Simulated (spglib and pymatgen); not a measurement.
Total pair distribution g(r) of the ideal crystal, all pairs weighted alike, broadened by a Gaussian of σ = 0.08 Å:

(r (Å), g(r)): (1.4, 0.00); (1.5, 0.01); (1.6, 0.35); (1.7, 2.30); (1.8, 3.36); (1.9, 1.09); (2.0, 0.08); (2.1, 0.00); (2.2, 0.03); (2.3, 0.42); (2.4, 1.58); (2.5, 2.12); (2.6, 2.03); (2.7, 0.85); (2.8, 0.14); (2.9, 0.29); (3.0, 0.97); (3.1, 1.61); (3.2, 1.66); (3.3, 2.00); (3.4, 1.48); (3.5, 0.90); (3.6, 0.54); (3.7, 0.14); (3.8, 0.27); (3.9, 0.68); (4.0, 0.79); (4.1, 0.92); (4.2, 0.75); (4.3, 0.42); (4.4, 0.61); (4.5, 1.06); (4.6, 1.43); (4.7, 1.18); (4.8, 0.91); (4.9, 1.02); (5.0, 1.24); (5.1, 1.60); (5.2, 1.33); (5.3, 0.89); (5.4, 0.92); (5.5, 1.02); (5.6, 1.02); (5.7, 1.14); (5.8, 1.22); (5.9, 1.04); (6.0, 0.99)

Pick the candidate that matches the pair distribution.
A. CsS2(O3F)2, C2/c (No. 15), a = 13.8985 Å, b = 7.9086 Å, c = 9.9102 Å, α = γ = 90.00°, β = 129.12°
B. Cs2Sb2OF10, P2/c (No. 13), a = 7.5968 Å, b = 5.4652 Å, c = 14.2733 Å, α = γ = 90.00°, β = 100.60°
C. CsAsOF4, P2₁/c (No. 14), a = 5.1226 Å, b = 6.4802 Å, c = 14.1365 Å, α = γ = 90.00°, β = 96.10°
D. CsSO2F, Pnma (No. 62), a = 8.2360 Å, b = 6.7815 Å, c = 8.1510 Å, α = β = γ = 90.00°

C, CsAsOF4, P2₁/c (No. 14), a = 5.1226 Å, b = 6.4802 Å, c = 14.1365 Å, α = γ = 90.00°, β = 96.10°

Other candidates: Cs2Sb2OF10, DFT-relaxed, Materials Project mp-572332; CsS2(O3F)2, DFT-relaxed, Materials Project mp-1191332; CsSO2F, DFT-relaxed, Materials Project mp-6368.

Structure: Materials Project mp-562403, relaxed with DFT. By spglib and pymatgen, symprec 0.01 Å.
